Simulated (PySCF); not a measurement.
Gas-phase reaction: AlH₂Cl + 2 AlF₃ = AlClF₂ + 2 AlF₂ + H₂

Computed with PySCF and rigid-rotor harmonic-oscillator thermochemistry at 1 bar. † marks an energy on the PBE0/def2-TZVP geometry and frequencies; other levels use their own. CCSD(T) freezes the core. 6-31G* has spherical d functions here. Open shells (unrestricted): AlF₂ (multiplicity 2); the rest are closed-shell singlets. B3LYP is the form with VWN-RPA correlation. AlH₂Cl: computed as isolated molecules; such fragments, hydroxides, amides, oligomers or adducts are transient or little studied in the gas. CCSD(T) isn't extrapolated to the basis-set limit; its ΔH°(298 K) is 277.5 kJ in def2-SVP and 265.8 kJ in def2-TZVPP. The harmonic model lacks anharmonicity and excited electronic states, which grow with temperature; levels with a mode under 35 cm⁻¹ are left out.

ΔH° and ΔS° at 298 K: B3LYP/def2-TZVP† 243 kJ, 152 J/K; CCSD(T)/def2-TZVPP† 266 kJ, 152 J/K; HF/6-31G* 220 kJ, 152 J/K; HF/def2-TZVP† 206 kJ, 152 J/K; M06-2X/def2-TZVP† 233 kJ, 152 J/K.

Q: With the heat capacities included, give log10 K (1 bar) at 1000, 1200, 1400, 2000, 2500 K from B3LYP/def2-TZVP†, CCSD(T)/def2-TZVPP†, HF/6-31G*, HF/def2-TZVP†, M06-2X/def2-TZVP†.

A: 
| T (K) | B3LYP/def2-TZVP† | CCSD(T)/def2-TZVPP† | HF/6-31G* | HF/def2-TZVP† | M06-2X/def2-TZVP† |
|---|---|---|---|---|---|
| 1000 | -4.7 | -5.9 | -3.5 | -2.8 | -4.2 |
| 1200 | -2.6 | -3.6 | -1.6 | -1.0 | -2.2 |
| 1400 | -1.1 | -2.0 | -0.2 | 0.3 | -0.7 |
| 2000 | 1.5 | 0.9 | 2.1 | 2.4 | 1.8 |
| 2500 | 2.7 | 2.2 | 3.2 | 3.4 | 2.9 |
